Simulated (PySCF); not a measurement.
Gas-phase reaction: 2 SiH2(NH2)2 + 2 SiH = H3SiNH2 + 3 HSiNH2

Method: PySCF energies (xtb for GFN2) plus ideal-gas RRHO corrections (1 bar). † marks an energy on the PBE0/def2-TZVP geometry and frequencies; other levels use their own. MP2 and CCSD(T) freeze the core. 6-31G* has spherical d functions here. Open shells (unrestricted): SiH (multiplicity 2); the rest are closed-shell singlets. GFN2 has no spin-polarisation term. Spin-orbit splitting is ignored; it lowers the true energy and changes the entropy of SiH. B3LYP is the form with VWN-RPA correlation. SiH2(NH2)2, H3SiNH2, HSiNH2: computed as isolated molecules; such fragments, hydroxides, amides, oligomers or adducts are transient or little studied in the gas. MP2 isn't extrapolated to the basis-set limit. CCSD(T) isn't extrapolated to the basis-set limit. Warning, large T1 diagnostic: SiH (CCSD(T)/def2-TZVPP†).

```csv
level,"ΔH°(298 K), kJ"
B3LYP/6-31G*,(withheld)
B3LYP/def2-TZVP†,(withheld)
BLYP/def2-TZVP†,-189
CCSD(T)/def2-TZVPP†,-152
GFN2-xTB,-150
M06-2X/def2-TZVP†,-162
MP2/def2-TZVPP†,-151
PBE0/def2-SVP†,-170
r2SCAN/def2-TZVP†,(withheld)
ωB97M-V/def2-TZVP†,(withheld)
```

Problem. Some entries are withheld; supply them.

Solution. 
- B3LYP/6-31G*, ΔH°(298 K), kJ: -183
- B3LYP/def2-TZVP†, ΔH°(298 K), kJ: -167
- r2SCAN/def2-TZVP†, ΔH°(298 K), kJ: -146
- ωB97M-V/def2-TZVP†, ΔH°(298 K), kJ: -179
